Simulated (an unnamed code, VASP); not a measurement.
# Cross-check of HfTa2 (HfTa2 in the C11b ordering) between VASP and the unnamed code, part 2 of 2

Aim: how closely do two programs agree when they are given the same cell, functional and k mesh? The cell is generated by rule, not measured, and may not be a known phase. The cell is taken from a series of runs on this material, whose earlier steps may have relaxed, scaled, displaced or heated it; both programs get it as it stands.

VASP 6.6.1 and the unnamed code.

So far: Set-up; VASP: zone-centre phonons, PBEsol.

The structure was built from a prototype and need not be the compound's stable phase.

## Step 3: unnamed code: zone-centre phonons, PBEsol

Level of this step: the unnamed code beside VASP: Kohn-Sham DFT, plane waves, PBEsol (unnamed code).

The unnamed code runs on its default PAW (the set named soft_2) files.

The same cell, functional, mesh and smearing now go to the unnamed code, which takes its cutoff from its data sets.

input.yaml reads:

```yaml
crystal:
  lattice:
    - [3.3423403619, 0.0, 0.0]
    - [0.0, 3.3423403619, 0.0]
    - [1.6711701809, 1.6711701809, 5.0767900835]
  atoms:
    - { symbol: Hf, position: [0.0, 0.0, 0.0] }
    - { symbol: Ta, position: [0.6800983924, 0.6800983924, 0.6398032152] }
    - { symbol: Ta, position: [0.3199016076, 0.3199016076, 0.3601967848] }
kpoints:
  mp_grid: { grid: [6, 6, 6] }
hamiltonian:
  xc: pbesol
scf:
  occupations: { method: methfessel_paxton, width: 0.2 }
output:
  eigenvalues: true
phonons:
  method: dfpt
  qmesh: [2, 2, 2]
  temperatures: { t_max: 1000, t_step: 50 }
  qpath:
    path:
      - [[0.0, 0.0, 0.0], [0.5, 0.5, 0.5], [0.5, 0.5, 0.75], [0.5, 0.0, 0.5], [0.0, 0.0, 0.0], [0.0, 0.0, 0.5], [0.44582076, 0.0, 0.72291038]]
      - [[0.55417924, 0.0, 0.27708962], [0.0, 0.0, 0.0]]
      - [[0.5, 0.5, 0.5], [0.55417924, 0.44582076, 0.5]]
      - [[0.44582076, 0.44582076, 0.94582076], [0.0, 0.0, 0.5]]
    npoints: 10
```

The run is started by

```console
dft run input.yaml --threads 4 --pin off --max-ram 8192MiB --backend cpu --events-out ev --progress --plain --runs-dir out
```

Numbers of over 12 decimals in the logs are rounded to 6 here.

Log:

```text
Warning: phonons: the dynamical matrix that this run interpolates holds no multipole term above the dipole-dipole one, and a site of this crystal is no centre of inversion, so its interpolated transverse optical and acoustic branches and sound speeds can stay off near Gamma, and the density of states and the thermodynamics with them. What a run solves at a wave vector of phonons.qpoints, Gamma apart, where the deck admits one, is free of this, and under fd what a larger phonons.supercell samples
Engine: dft, aarch64-unknown-linux-gnu
Pseudopotentials: kind: paw
Pseudopotential: Hf, paw, valence charge 26, recommended cutoff 420 eV (normal), Hf.paw
Pseudopotential: Ta, paw, valence charge 13, recommended cutoff 420 eV (normal), Ta.paw
Functional definition: PBEsol
  exchange = pbesol_x
  correlation = pbesol_c
Crystal: 3 atoms, lattice volume = 56.714 Å³
Basis set: ecut = 420 eV, 1109 PW (Γ), exchange–correlation on 80×80×80 points (8 copies of the dense FFT grid, shifted against one another)
Bands: 32, of which v1, the nominal top of the filled ones, is band 26 counted from 1 (25 counted from 0)
Symmetry: 16 space group operations
k-points: 30 of 216
Non-local potential: Hf, projectors of the file, l = 0: 3, l = 1: 2, l = 2: 2, l = 3: 3
Non-local potential: Ta, projectors of the file, l = 0: 3, l = 1: 2, l = 2: 2, l = 3: 1
PAW form: soft (Blöchl's): semilocal exchange-correlation on the pseudo side does not see the compensation charge
PAW frozen core: Hf, regenerated for the run's functional, and the local potential with it (the file was generated under x = pbe(κ = 0.804, μ = 0.219515), c = pbe(β = 0.066725))
PAW frozen core: Ta, regenerated for the run's functional, and the local potential with it (the file was generated under x = pbe(κ = 0.804, μ = 0.219515), c = pbe(β = 0.066725))
PAW one-centre angular grid: Hf, 590 points (default); XC on 64 Gauss nodes
PAW one-centre angular grid: Ta, 590 points (default); XC on 64 Gauss nodes
Initial density: superposition of atomic densities (neutral atoms: chi_scale 0, normalization atom), corrected by the library's trained network
Initial wavefunctions: pseudopotential atomic-orbital guess
Functional: x = pbesol(κ = 0.804, μ = 0.123457), c = pbesol(β = 0.046)
SCF iter   1: F=—  HF=-35210.754904 eV  |F-HF|=—  |Δ(HF+E_count)|=         —  Δρ=4.80e-3  dr2=3.22e-2  ethr=1.77e-3  ⟨swp⟩=4.8  Hψ=3716  notcnv=0
preconditioner: auto → Kerker (q_TF=auto, 2.689 Å⁻¹)  [metal: Δε(μ)=0.040 eV  Ē_g=9.186 eV  σ=0.200 eV  W_gap=0.17  n_scr=24 (ndim 8)  ℏωp=26.1 eV  f_vac=0.000  D(μ)=4.05/eV (n_scr^D=32)]
SCF iter   2: F=—  HF=-35210.750559 eV  |F-HF|=—  |Δ(HF+E_count)|=   4.34e-3  S|Δr|=    0.00e0  Δρ=2.84e-3  dr2=1.09e-2  ethr=6.19e-5  ⟨swp⟩=1.1  Hψ=1209  notcnv=0
SCF iter   3: F=—  HF=-35210.748178 eV  |F-HF|=—  |Δ(HF+E_count)|=   2.38e-3  S|Δr|=    0.00e0  Δρ=6.77e-4  dr2=4.55e-4  ethr=2.09e-5  ⟨swp⟩=2.0  Hψ=1403  notcnv=0
SCF iter   4: F=—  HF=-35210.747793 eV  |F-HF|=—  |Δ(HF+E_count)|=   3.85e-4  S|Δr|=    0.00e0  Δρ=3.37e-4  dr2=8.21e-5  ethr=8.76e-7  ⟨swp⟩=2.0  Hψ=1659  notcnv=0
SCF iter   5: F=—  HF=-35210.747764 eV  |F-HF|=—  |Δ(HF+E_count)|=   2.88e-5  S|Δr|=    0.00e0  Δρ=8.02e-5  dr2=2.77e-6  ethr=1.58e-7  ⟨swp⟩=2.0  Hψ=1355  notcnv=0
SCF iter   6: F=—  HF=-35210.747771 eV  |F-HF|=—  |Δ(HF+E_count)|=   6.53e-6  S|Δr|=    0.00e0  Δρ=1.95e-5  dr2=2.19e-7  ethr=5.32e-9  ⟨swp⟩=2.0  Hψ=1640  notcnv=0
SCF iter   7: F=—  HF=-35210.747771 eV  |F-HF|=—  |Δ(HF+E_count)|=   5.75e-8  S|Δr|=    0.00e0  Δρ=3.54e-6  dr2=7.46e-9  ethr=4.21e-10  ⟨swp⟩=2.0  Hψ=1145  notcnv=0
SCF iter   8: F=—  HF=-35210.747771 eV  |F-HF|=—  |Δ(HF+E_count)|=   1.07e-9  S|Δr|=    0.00e0  Δρ=9.23e-7  dr2=5.05e-10  ethr=1.43e-11  ⟨swp⟩=2.0  Hψ=1657  notcnv=0
SCF iter   9: F=—  HF=-35210.747771 eV  |F-HF|=—  |Δ(HF+E_count)|=  3.86e-10  S|Δr|=    0.00e0  Δρ=2.23e-7  dr2=3.50e-11  ethr=1.00e-12  ⟨swp⟩=2.0  Hψ=1651  notcnv=0
SCF iter  10: F=-35210.747771 eV  HF=-35210.747771 eV  |F-HF|=1.46e-11  |Δ(HF+E_count)|=  7.28e-12  S|Δr|=    0.00e0  Δρ=7.10e-8  dr2=3.85e-12  ethr=1.00e-12  ⟨swp⟩=7.5  Hψ=4344  notcnv=0
SCF 1 converged in 10 iterations: F = -35210.747771 eV  dr2 = 3.85e-12
  greatest PAW one-centre occupation: 1.000 electrons in one spin orbital (limit 2), on the Ta atom at site 2 (counted from 0), in its partial waves of l = 0
Initial density: read from a saved state, or passed on in memory by an earlier SCF of this step, an earlier step, the calling program or the single point that the run made first
iter 1 solved again at ethr=5.14e-8 eV; its pass at ethr=3.10e-3 eV (dr2=2.67e-5 eV) is discarded
SCF iter   1: F=—  HF=-35210.747771 eV  |F-HF|=—  |Δ(HF+E_count)|=         —  Δρ=3.10e-7  dr2=3.64e-11  ethr=5.14e-8  ⟨swp⟩=4.0  Hψ=6037  notcnv=0
eigensolver tolerance schedule: the retry pair's looser diagonalisation over-reported the residual by 734398.24 of it (diagonalisation noise at an unbounded share of the residual, at the tolerance the schedule requests for it); recorded, not acted on — ethr = c·dr2/N_el stays at c = 1.0e-1
preconditioner: auto → Kerker (q_TF=auto, 2.689 Å⁻¹)  [metal: Δε(μ)=0.039 eV  Ē_g=9.189 eV  σ=0.200 eV  W_gap=0.17  n_scr=24 (ndim 8)  ℏωp=26.1 eV  f_vac=0.000  D(μ)=4.16/eV (n_scr^D=48)]
SCF iter   2: F=—  HF=-35210.747771 eV  |F-HF|=—  |Δ(HF+E_count)|=   6.44e-7  S|Δr|=    0.00e0  Δρ=1.30e-7  dr2=4.54e-12  ethr=1.00e-12  ⟨swp⟩=4.0  Hψ=4695  notcnv=0
SCF iter   3: F=-35210.747771 eV  HF=-35210.747771 eV  |F-HF|=0.00e0  |Δ(HF+E_count)|=  1.46e-11  S|Δr|=    0.00e0  Δρ=8.20e-8  dr2=1.79e-12  ethr=1.00e-12  ⟨swp⟩=1.0  Hψ=2041  notcnv=0
SCF 2 converged in 3 iterations: F = -35210.747771 eV  dr2 = 1.79e-12
phonons: the bands overlap, so this run is a metal and interpolates without the dipole-dipole term. If the crystal is really an insulator or semiconductor, its LO-TO splitting is missing
NSCF: frozen V_eff on 30 k-points
NSCF: frozen V_eff on 46 k-points
DFPT response loops at q = (0, 0, 0) (fractional): preconditioner auto → Kerker (q_TF=auto, 2.689 Å⁻¹) (partly filled bands, converged f_vac=0.000); β = 1.00, the filter's whole step (`scf.mixing.beta` (0.50) is not read by the response loops under this deck's `scf.mixing.preconditioner`; to damp them name `kerker` or `kerker_dos`, under which they read `scf.mixing.beta`, and type it under 1.00, their step now; both keys bind the ground state too); Broyden in place of MSR1
NSCF: frozen V_eff on 92 k-points
DFPT response loops at q = (0, 0, -0.5) (fractional): mixed as the last ones told, above
NSCF: frozen V_eff on 136 k-points
DFPT response loops at q = (0, -0.5, 0) (fractional): mixed as the last ones told, above
NSCF: frozen V_eff on 136 k-points
DFPT response loops at q = (-0.5, -0.5, 0) (fractional): mixed as the last ones told, above
SCF converged after 10 iterations
Stability not checked: this state was not tested for a lower state beside it, because cold or Methfessel-Paxton smearing, or corrected tetrahedra, fill the levels in a way that the test cannot read (fill_not_monotonic; see scf.lower_state_search)
Free energy (F): -35210.747771 eV
Harris-Foulkes:  -35210.747771 eV  (|F-HF|=1.46e-11)
Internal energy: -35210.748828 eV  (E = F + TS)
E sigma→0 (E₀):  -35210.748035 eV
Entropy (-TS):   0.001057 eV (0.352 meV/atom)
Fermi energy:    19.459821 eV
--- Per-component energies (eV) ---
  E_band       = -144.869765
  E_kinetic    = 1159.510971
  E_local      = -6567.076575  (includes V_loc(G=0)·N_el)
  E_nonlocal   = -1202.218597
  E_hartree    = 2975.985124
  E_xc         = -732.370509
  E_vxc        = -674.493349  (∫ρ·V_xc dr)
  E_paw        = -23353.157324  (= ΣΔE_a)
  E_vpaw       = 1187.437180  (= ΣTr[D̂ρ^β])
  E_aug_tail   = 0.000295  (compensation charges beyond the density's cutoff)
  E_ewald      = -7493.100599
  E_core_change = 1.678385  (= ΣΔE_core)
  E_smearing   = 0.001057  (= −TS)
  E_closure    = 0.000000  (closes the sum)
  Σ components = -35210.747771   (vs F -35210.747771, Δ=0.00e0)
--- Band table (eV; the first three rows and the last of 30) ---
  k-point 0: bands = [... 22 lower, 16.9148, 17.9354, 20.1345, 20.4330, 20.4330, 21.8630, 21.8630, 22.6137, ... 2 higher]
  k-point 1: bands = [... 22 lower, 16.6434, 18.4268, 20.2140, 20.4002, 20.4002, 21.2319, 21.2319, 23.1674, ... 2 higher]
  k-point 2: bands = [... 22 lower, 16.1998, 19.4443, 20.3506, 20.3506, 20.4035, 20.6656, 20.6656, 22.1273, ... 2 higher]
  k-point 29: bands = [... 22 lower, 18.1579, 18.2779, 18.3997, 18.6563, 20.0507, 20.7477, 23.2536, 23.4714, ... 2 higher]
--- Phonons (Γ-DFPT): 4 representative perturbations + reference (Σ response iterations 12) ---
  ASR residual: 7.731e-5 → 0.000e0 eV/Å²; symmetrization residual: 6.542e-6 eV/Å²
  ASR residual per site (eV/Å²): 7.73e-5 4.18e-5 4.18e-5
  Γ frequencies (cm⁻¹): 0.00 0.00 0.00 119.65 119.65 138.12 146.01 146.01 148.31
--- Phonons (arbitrary-q DFPT): 4 irreducible q on the 2×2×2 mesh ---
  q = [0.0000, 0.0000, 0.0000] (star 1, of the zone-centre solve; hermiticity 1.39e-6, symmetrization 2.65e-10): -0.00 -0.00 0.00 119.65 119.65 138.12 146.01 146.01 148.31
  q = [0.0000, 0.0000, -0.5000] (star 1, 4 solved perturbations in 152 linear systems a pass and spin channel, the states on 46 of 216 k-point pairs; hermiticity 1.80e-6, symmetrization 1.71e-9): 61.40 61.40 65.05 65.05 88.70 91.07 122.02 155.66 155.66
  q = [0.0000, -0.5000, 0.0000] (star 4, 6 solved perturbations on 68 of 216 k-point pairs; hermiticity 1.45e-5, symmetrization 4.74e-6): 38.59 84.70 87.48 90.27 103.02 118.02 122.97 127.22 134.58
  q = [-0.5000, -0.5000, 0.0000] (star 2, 4 solved perturbations in 228 linear systems a pass and spin channel, the states on 68 of 216 k-point pairs; hermiticity 1.20e-6, symmetrization 8.14e-9): 69.44 80.91 88.00 93.73 95.14 96.06 96.26 121.04 134.47
  sum rule: each row above includes the acoustic sum rule's correction from the zone centre's row sums; it moved no ω² by more than (0.34 cm⁻¹)²
  mesh force constants: q→R imaginary residual 1.32e-17; ASR residual 7.731e-5 → 0.000e0 eV/Å²; symmetrization residual 1.155e-14 eV/Å²
  interpolated dispersion: 94 rows × 9 modes
  density of states and harmonic sums: on the 20×20×12 q-mesh, interpolated from the force constants of a 2×2×2 supercell (no non-analytic term)
  largest difference from the sums on the solved wave vectors: F 8.53e-2 eV, S 1.18e-4 and C_V 3.23e-5 eV/K
  zero-point energy: 0.055772 eV/cell   skipped modes (ω ≤ 0): 3   left out of the sums: 6.94e-5 of the cell's modes: C_V's classical limit lies that fraction below 3 k_B per atom; for a crystal, a wire or a layer, F and S can be off by more, and a phonons.interpolated_qmesh denser along its periods is the remedy for the sampling
```

Elapsed: 57 s, on 4 threads of Arm Neoverse V1, shared host; peak memory 0.79 GiB.

In the SCF lines HF is the Harris–Foulkes energy and dr2 the Hartree energy of the density residual, in eV; the loop may stop once dr2 is under the threshold and the program's other checks hold. Hψ counts applications of the Hamiltonian.

## Step 4: Side by side

Known differences besides the potentials themselves: VASP's run holds the zone centre alone; the data sets hold 52 valence electrons in the unnamed code (on its default PAW (the set named soft_2) files) and 32 in VASP; the cutoff is 420 eV in the unnamed code and 500 eV in VASP; the unnamed code makes its cores anew for this functional, VASP keeps those of its PBE data sets. Total energies have different zeros and are not compared.

Compared:

```tsv
quantity	unnamed code	VASP	difference
optical mode 1 to 2 (cm⁻¹)	119.7	119.1	+0.44 %
optical mode 3 (cm⁻¹)	138.1	137.7	+0.34 %
optical mode 4 to 5 (cm⁻¹)	146.0	146.4	-0.23 %
optical mode 6 (cm⁻¹)	148.3	148.9	-0.37 %
```

Modes are paired by rising frequency, not by their patterns, so a pair may set unlike modes beside each other; they are those without the splitting of longitudinal modes.

## Step 5: Results

```
r.m.s. difference of the optical zone-centre modes, each program's sorted by frequency (zone-centre phonons, PBEsol) : 0.47 cm⁻¹
```

**Reading.** The r.m.s. difference of the optical zone-centre modes, each program's sorted by frequency is 0.47 cm⁻¹ (zone-centre phonons, PBEsol). The data sets hold unlike numbers of valence electrons (52 in the unnamed code and 32 in VASP), so part of the differences may come from the potentials. Such differences can come from data sets, numerical settings and the points named under the comparisons, not from the functional's error against experiment.

[Lines on the potential files, build, host, timing and source positions are cut from VASP's logs without a mark.]

[Logs are printed without paths, hosts, clocks, repeated set-up lines and the standing remarks that a program may print on its own settings, such as how far it seeks lower states.]

[Hosts, paths, dates, database ids (printed as entryN), source tags and the programs' standing remarks are cut or masked in the printed files.]

[VASP runs that did not converge can be left out without a line of their own.]
